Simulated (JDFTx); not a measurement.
surface: YGe(001), Ge/Y outermost, slab composition Y4Ge4
bulk: YGe, Cmcm, lattice of mp-9971 (not re-optimised)
slab: 8 atoms in 4 planes, 1x1, 6.1 Å between the outermost planes
in-plane cell: 4.283 × 5.774 Å, 22.96 Å²
cell height: 21.9 Å
sampling: 6×6×1 k mesh, Fermi smearing 0.01 Ha, no spin polarisation

Whether this polymorph is the ambient one wasn't checked.

Profiles through the double layer of this slab, charged, in CANDLE, water, 1 M KCl; PBE, GBRV ultrasoft potentials, plane waves to 20/100 Ha, a modified build of JDFTx. z is the height above the outermost atoms, φ the plane-averaged electrostatic potential energy of an electron (zero in the bulk liquid), ρ_b the bound charge of solvent and ions, s the cavity shape function (0 in the solid, 1 in the liquid).

```
z (Å)  n (e/Å³)     s  φ (eV)  ρ_b (10⁻³ e/Å³)
-----  --------  ----  ------  ---------------
0.82     0.1324  0.00  -1.700            -0.16
1.28     0.0396  0.00  -1.018            -3.91
1.73     0.0128  0.01  -0.133            -9.49
2.19     0.0041  0.11  -0.032             1.43
2.65     0.0013  0.32  -0.034             1.61
3.10     0.0004  0.60  -0.028             0.44
3.56     0.0001  0.84  -0.024             0.13
4.01     0.0000  0.97  -0.020             0.04
4.47     0.0000  1.00  -0.018             0.01
4.93     0.0000  1.00  -0.015             0.00
5.38     0.0000  1.00  -0.013             0.00
5.84     0.0000  1.00  -0.011            -0.01
6.30     0.0000  1.00  -0.010            -0.01
6.75     0.0000  1.00  -0.008             0.00
7.21     0.0000  1.00  -0.007             0.00
7.66     0.0000  1.00  -0.006             0.00
```

Is the electrode positively or negatively charged, and roughly by how much?

Positively: σ = 7.2 μC/cm² per face. The liquid's bound charge is of the opposite sign overall, and far from the surface φ decays with the screening length (3.0 Å).
